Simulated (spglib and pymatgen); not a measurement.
**Rb$_{3}$MnF$_{7}$ in P4/mbm**

Space group P4/mbm (No. 127); a = 7.9630 Å, b = 7.9630 Å, c = 5.8683 Å, α = 90.00°, β = 90.00°, γ = 90.00°

| atom | site | symmetry | x | y | z |
|---|---|---|---|---|---|
| Rb | 4h | m.2m | 0.3107 | 0.1893 | 0.5000 |
| Rb | 2a | 4/m.. | 0.0000 | 0.0000 | 0.0000 |
| Mn | 2d | m.mm | 0.0000 | 0.5000 | 0.0000 |
| F | 8k | ..m | 0.1123 | 0.3877 | 0.2213 |
| F | 2b | 4/m.. | 0.5000 | 0.5000 | 0.5000 |
| F | 4g | m.2m | 0.3391 | 0.1609 | 0.0000 |

All Rb atoms are moved by 0.15 Å along [110], the rest is kept.

Problem. Give the symmetry of the changed crystal and its independent sites.

Solution. Orthorhombic, point group mm2 (order 4, from 16), Pearson symbol oS44. Sites in one of the equivalent settings:

Space group Amm2 (No. 38); a = 5.868 Å, b = c = 11.261 Å, α = β = γ = 90.00°

```json
[
 {"atom": "Rb", "site": "2b", "symmetry": "mm2", "x": "0.5000", "y": "0.5000", "z": "0.2026"},
 {"atom": "Rb", "site": "2b", "symmetry": "mm2", "x": "0.5000", "y": "0.5000", "z": "0.8240"},
 {"atom": "Rb", "site": "4e", "symmetry": "m..", "x": "0.5000", "y": "0.1893", "z": "0.0133"},
 {"atom": "Rb", "site": "4d", "symmetry": "m..", "x": "0.0000", "y": "0.2500", "z": "0.2633"},
 {"atom": "Mn", "site": "2a", "symmetry": "mm2", "x": "0.0000", "y": "0.0000", "z": "0.5000"},
 {"atom": "Mn", "site": "2a", "symmetry": "mm2", "x": "0.0000", "y": "0.0000", "z": "0.0000"},
 {"atom": "F", "site": "4c", "symmetry": ".m.", "x": "0.2213", "y": "0.0000", "z": "0.8877"},
 {"atom": "F", "site": "4c", "symmetry": ".m.", "x": "0.2213", "y": "0.0000", "z": "0.1123"},
 {"atom": "F", "site": "8f", "symmetry": "1", "x": "0.2213", "y": "0.3877", "z": "0.0000"},
 {"atom": "F", "site": "4e", "symmetry": "m..", "x": "0.5000", "y": "0.2500", "z": "0.2500"},
 {"atom": "F", "site": "2a", "symmetry": "mm2", "x": "0.0000", "y": "0.0000", "z": "0.3391"},
 {"atom": "F", "site": "2a", "symmetry": "mm2", "x": "0.0000", "y": "0.0000", "z": "0.6609"},
 {"atom": "F", "site": "4d", "symmetry": "m..", "x": "0.0000", "y": "0.1609", "z": "0.0000"}
]
```

Structure: Materials Project mp-18408, relaxed with DFT. Analysis: spglib and pymatgen, 0.01 Å.
